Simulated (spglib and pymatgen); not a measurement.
A powder of Ce₃CuGeS₇ is hexagonal.

Simulated powder pattern, Cu Kα, λ = 1.54184 Å (kinematic, ideal powder, no thermal factors, no anomalous dispersion; the 18 strongest lines at most, above 1 %, up to 2θ = 90°):

```tsv
2θ (°)	I/Imax (%)
18.16	15
20.11	16
23.12	31
25.25	100
26.71	25
30.49	29
32.17	22
34.08	18
35.20	47
36.69	40
36.80	18
39.89	33
40.97	40
47.25	24
48.42	23
49.80	20
51.10	14
67.09	16
```

### Question
What lattice and cell parameters give these lines?

### Answer
Centring P, a = 10.1979 Å, b = 10.1979 Å, c = 5.8636 Å, α = 90.00°, β = 90.00°, γ = 120.00°. Lines: 18.16° (1 0 -1 1), 20.11° (2 0 -2 0), 23.12° (1 1 -2 1), 25.25° (2 0 -2 1), 26.71° (2 1 -3 0)+(1 2 -3 0), 30.49° (0002), 32.17° (1 0 -1 2), 34.08° (3 0 -3 1), 35.20° (2 2 -4 0), 36.69° (3 1 -4 0)+(1 3 -4 0), 36.80° (2 0 -2 2), 39.89° (1 3 -4 1)+(3 1 -4 1), 40.97° (2 1 -3 2)+(1 2 -3 2), 47.25° (2 2 -4 2), 48.42° (3 1 -4 2)+(1 3 -4 2), 49.80° (4 1 -5 1)+(1 4 -5 1), 51.10° (2 0 -2 3), 67.09° (1 5 -6 2)+(5 1 -6 2). The structure behind the pattern has space group P6₃ (No. 173); the lines alone need not fix it.

The structure is the DFT-relaxed one (GGA, GGA+U or r2SCAN) of Materials Project entry mp-558303. By spglib and pymatgen, symprec 0.01 Å.
